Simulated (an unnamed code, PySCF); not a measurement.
Reaction (SMILES): [AlH2] (AlH2) -> [AlH2] (AlH2) as singlet, charge -1 (an electron is taken up)
Each molecule is optimised on its own at B3LYP-D3(BJ)/def2-TZVP (unnamed code). Unstable Hartree-Fock reference: [AlH2] (AlH2) as singlet, charge -1. A spin state is the lowest found, not a proven ground state.

Property: adiabatic electron affinity (electronic energy difference), positive where the reaction releases energy, in eV. Correlated levels leave the core frozen unless marked. UHF or UKS for open shells. No spin-orbit coupling. Non-relativistic. Anions need diffuse functions: aug- sets have them; def2-D sets add few; the other sets have none. CBS marks a two-point X^-3 extrapolation of the correlation energy; Hartree-Fock from the larger set.

```csv
level,program,adiabatic electron affinity (eV)
HF-D4/def2-TZVPD,PySCF + dftd4,0.07
BLYP-D3(BJ)/def2-TZVPD,unnamed code + dftd3,[?]
wB97M-V/def2-TZVPD,unnamed code,1.01
SCS-MP2/def2-SVPD,unnamed code,0.58
SCS-MP2/def2-QZVPP,unnamed code,0.85
CCSD/def2-SVP,unnamed code,[?]
"CCSD(T)/CBS(aug-cc-pV(T+d)Z,aug-cc-pV(Q+d)Z)",unnamed code,1.05
```

Problem. Some entries are withheld; supply them.

Solution. 
- BLYP-D3(BJ)/def2-TZVPD, adiabatic electron affinity (eV): 0.88
- CCSD/def2-SVP, adiabatic electron affinity (eV): 0.49
